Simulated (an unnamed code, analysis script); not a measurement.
# Osmium: energy and field at fixed moment, checked by hand

Runs at fixed total moment give both an energy and the field that holds the moment. Check by hand that one is the integral of the other for Osmium, and predict a withheld energy.

Method: PBE, PAW set soft_1, in the unnamed code.

**1. The starting structure**

The structure is hexagonal, space group P6_3/mmc (No. 194). Conventional cell: a = 2.734 Å, b = 2.734 Å, c = 4.320 Å, α = 90.00°, β = 90.00°, γ = 120.00°. Nearest to Os lie 12 Os at 2.68 to 2.73 Å.

The cell of this run holds 2 atoms, 2 of them with a starting moment; values «a cell» refer to the cell of the run in question.

**2. One of the runs**

The input, input.yaml:

```yaml
crystal:
  lattice:
    - [2.7341, 0.0, 0.0]
    - [-1.36705, 2.3678000565, 0.0]
    - [0.0, 0.0, 4.3197]
  atoms:
    - { symbol: Os, position: [0.3333333333, 0.6666666667, 0.25], spin: 0.1 }
    - { symbol: Os, position: [0.6666666667, 0.3333333333, 0.75], spin: 0.1 }
magnetization:
  spin_polarized: true
  initial_magnetization: 0.2
  spin_locking: { lock_magnetization: hard }
kpoints:
  mp_grid: { grid: [16, 16, 9] }
hamiltonian:
  xc: pbe
  pseudopotentials: { kind: paw, paw: { folder: soft_1 } }
scf:
  occupations: { method: fermi_dirac, width: 0.05 }
  max_iter: 120
  convergence: { dr2_threshold: 1.0e-08 }
  lower_state_search: "off"
basis:
  ecutwfc: 420.0
```

Started as:

```console
$ dft run input.yaml --threads 1 --pin off --max-ram 2560MiB --backend cpu --events-out ev --progress --plain --runs-dir out
```

Numbers of over 12 decimals in the logs are rounded to 6 here.

Output:

```text
Engine: dft, aarch64-unknown-linux-gnu
Pseudopotentials: kind: paw
Pseudopotential: Os, paw, valence charge 16, recommended cutoff 420 eV (normal), soft_1/Os.paw
Functional definition: PBE
  parameter kappa = 0.804
  parameter beta = 0.066725
  exchange = pbe_x(kappa = kappa, mu = beta*pi^2/3)
  correlation = pbe_c(beta = beta)
Crystal: 2 atoms, lattice volume = 27.965 Å³
[...]
E_nonlocal   = 392.128747
  E_hartree    = 653.561955
  E_xc         = -468.314311
  E_vxc        = -493.254222  (∫ρ·V_xc dr)
  E_paw        = -18094.336791  (= ΣΔE_a)
  E_vpaw       = -499.423643  (= ΣTr[D̂ρ^β])
  E_aug_tail   = 0.000876  (compensation charges beyond the density's cutoff)
  E_ewald      = -4418.580283
  E_smearing   = -0.009411  (= −TS)
  E_closure    = 0.000000  (closes the sum)
  Σ components = -22771.819116   (vs F -22771.819116, Δ=0.00e0)
[key lines of the parts left out:]
SCF converged after 8 iterations
Magnetization: 0.2000 μB (16.1000 up, 15.9000 down)
Free energy (F): -22771.819116 eV
Fermi energy:    26.053904 (↑ 26.215487, ↓ 25.892321) eV
```

Wall time 6.4 s (1 thread of Arm Neoverse V2, shared host); peak memory 0.34 GiB.

**3. The table**

The runs differ in the fixed total moment M alone. Energies count from a run without spin. The field is B = (E_F↑ − E_F↓)/2μB.

| M (μB a cell) | E (meV a cell) | B (T) |
| --- | --- | --- |
| 0.2 | 16.62 | 2792 |
| 0.4 | 61.79 | 4864 |
| 0.6 | 128.16 | 6627 |
| 0.8 | 216.20 | 8660 |
| 1 | 331.04 | 11187 |
| 1.2 | ? | 13345 |
| 1.4 | 638.61 | 15091 |
| 1.6 | 821.86 | 16569 |
| 1.8 | 1022.09 | 18012 |

Wanted: E at M = 1.2 μB.

**4. The relation**

Moving δN electrons from the down to the up channel costs (E_F↑ − E_F↓) δN and raises M by 2 μB δN, so dE/dM = (E_F↑ − E_F↓)/2μB = B, and one tesla is 0.05788 meV per μB. Between neighbours the trapezoid rule gives ΔE ≈ ½ (B₁ + B₂) ΔM × 0.05788:

| from M | to M | ΔE by the rule (meV) | ΔE of the runs (meV) |
| --- | --- | --- | --- |
| 0.2 | 0.4 | 44.31 | 45.17 |
| 0.4 | 0.6 | 66.52 | 66.37 |
| 0.6 | 0.8 | 88.49 | 88.03 |
| 0.8 | 1 | 114.88 | 114.85 |
| 1 | 1.2 | 142.00 | ? |
| 1.2 | 1.4 | 164.60 | ? |
| 1.4 | 1.6 | 183.26 | 183.25 |
| 1.6 | 1.8 | 200.17 | 200.23 |

So E(1.2) ≈ 331.04 + ½ × (11187 + 13345) × 0.2 × 0.05788 = 473.0 meV.

**5. Results**

```
predicted energy : 473 meV
computed energy  : 473 meV
```

The rule predicts 473.0 meV, and the run gave 473.5 meV; the trapezoid rule takes B as linear between the points. The field is positive throughout, so E rises with M over the whole range and no moment in it is held without a field. Only parallel starts were used; spin–orbit coupling and spin fluctuations are left out. Energies are free energies at a smearing of 0.05 eV, and with partly filled levels differences shift, at times strongly, as the smearing goes to zero. In doubt: the program's search for lower states was switched off, so a lower magnetic state than those reached may exist.

[Logs and program files are shortened in this print: banners, set-up blocks, solver, clock and traceback lines can be left out without a mark of their own.]

[Logs are printed without paths, hosts, clocks, repeated set-up lines and the standing remarks that a program may print on its own settings, such as how far it seeks lower states.]

[Hosts, paths, dates, database ids (printed as entryN), source tags and the programs' standing remarks are cut or masked in the printed files.]
